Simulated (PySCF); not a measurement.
C2H5S, SMILES C(S)[CH2], multiplicity 2. The structure is a stationary point at PBE-D3(BJ)/def2-TZVP. The isomer is the one that the SMILES or the coordinates give; other isomers of the formula were not compared. One conformer was computed; it need not be the lowest.

These are PBE-D3(BJ)/def2-TZVP (PySCF) values and carry that method's errors.

Harmonic wavenumbers (cm⁻¹): 211, 262, 285, 541, 616, 715, 834, 1044, 1077, 1177, 1218, 1409, 1433, 2615, 2998, 3057, 3084, 3187. Rotational constants (GHz): 28.94, 5.614, 5.144; symmetry number 1.

Task: Work out the zero-point energy and the ideal-gas rigid-rotor harmonic-oscillator thermochemistry at 298.15 K and 1 atm.

Result: ZPE = ½ Σ hcν = ½ × 25763 cm⁻¹ = 36.83 kcal/mol. H − E(el) = 40.51 kcal/mol. Entropy in cal/(mol K): translation 38.25, rotation 23.47, vibration 6.91, spin 1.38, total 70.00. G − E(el) = 19.63 kcal/mol. Cp = 18.02 cal/(mol K).
